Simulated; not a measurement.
System: Na3 (charge 0, doublet). It need not be the lowest isomer of its formula. 
Structure (B3LYP-D3(BJ)/def2-TZVP minimum search):
SMILES: [Na][Na][Na]
```xyz
3

Na    -2.2346    -0.7713     0.0293
Na     2.2343    -0.7722    -0.0208
Na     0.0002     1.5435    -0.0085
```
Charge 0, spin multiplicity 2.

Basis-set convergence of Hartree-Fock and CCSD(T) correlation energies (hartree) with the program. Correlated levels leave the core frozen unless marked. Open shells are spin-unrestricted. Spin-orbit coupling is left out. No relativistic terms.

The UHF reference is spin-contaminated (<S^2> 0.18 over the pure value in the largest basis). The T1 diagnostic of CCSD in the largest basis is 0.078, which is high, so the coupled-cluster rows are less sure than usual.

```tsv
basis	functions	E(HF)	E(corr, CCSD(T))
def2-SVPD	54	-485.38142	-0.03082
def2-TZVPPD	105	-485.55832	-0.03226
def2-QZVPPD	174	-485.57912	-0.03334
```

Extrapolating the two largest sets (X = 3 and 4) as X^-3: E(corr) = (64·(-0.03334) - 27·(-0.03226))/37 = -0.0341 Eh, an estimate of the basis-set limit. The largest set recovers 97.7 % of it, the smallest 90.3 %.
